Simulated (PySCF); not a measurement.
Gas-phase reaction: 2 GeH₃ + 3 GeH₂F₂ → 4 GeH₃F + GeF₂

Energies from PySCF (xtb for GFN2), thermal terms from the rigid-rotor harmonic-oscillator model, ideal gas at 1 bar. † marks an energy on the PBE0/def2-TZVP geometry and frequencies; other levels use their own. MP2 and CCSD(T) freeze the core. 6-31G* has spherical d functions here. Open shells (unrestricted): GeH₃ (multiplicity 2); the rest are closed-shell singlets. GFN2 has no spin-polarisation term. B3LYP is the form with VWN-RPA correlation. Ge: all electrons, no relativistic terms. GeH₃, GeH₂F₂: computed as isolated molecules; such fragments, hydroxides, amides, oligomers or adducts are transient or little studied in the gas. MP2 isn't extrapolated to the basis-set limit. CCSD(T) isn't extrapolated to the basis-set limit.

| level | ΔH°(298 K), kJ |
|---|---|
| B3LYP/6-31G* | -201 |
| CCSD(T)/def2-SVP† | … |
| GFN2-xTB | … |
| HF/def2-TZVP† | -121 |
| MP2/def2-TZVPP† | -183 |

Some entries are withheld; supply them.


- CCSD(T)/def2-SVP†, ΔH°(298 K), kJ: -174
- GFN2-xTB, ΔH°(298 K), kJ: -416
